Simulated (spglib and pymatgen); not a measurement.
```cif
data_AsCdPd5
_chemical_formula_sum 'Cd1 As1 Pd5'
_space_group_name_H-M_alt 'P4/mmm'
_space_group_IT_number 123
_space_group_name_Hall '-P 4 2'
_cell_length_a 4.00841
_cell_length_b 4.00841
_cell_length_c 7.06352
_cell_angle_alpha 90.000
_cell_angle_beta 90.000
_cell_angle_gamma 90.000
loop_
_atom_site_label
_atom_site_type_symbol
_atom_site_symmetry_multiplicity
_atom_site_Wyckoff_symbol
_atom_site_fract_x
_atom_site_fract_y
_atom_site_fract_z
_atom_site_occupancy
Cd1 Cd 1 c 0.50000 0.50000 0.00000 1
As1 As 1 b 0.00000 0.00000 0.50000 1
Pd1 Pd 4 i 0.00000 0.50000 0.28984 1
Pd2 Pd 1 a 0.00000 0.00000 0.00000 1
```

Task: Decompose the zone-centre vibrations into irreducible representations and say which are IR or Raman active.

Result: Point group 4/mmm, 7 atoms in the primitive cell, 21 modes. Γ = A1g + B1g + 2Eg + 4A2u + B2u + 5Eu. Acoustic: A2u + Eu. IR active: 3A2u + 4Eu. Raman active: A1g + B1g + 2Eg. Silent: B2u. (Labels as in phonopy's character tables, standard setting.)

Structure: Materials Project mp-1025294, relaxed with DFT. Analysis: spglib and pymatgen, 0.01 Å.
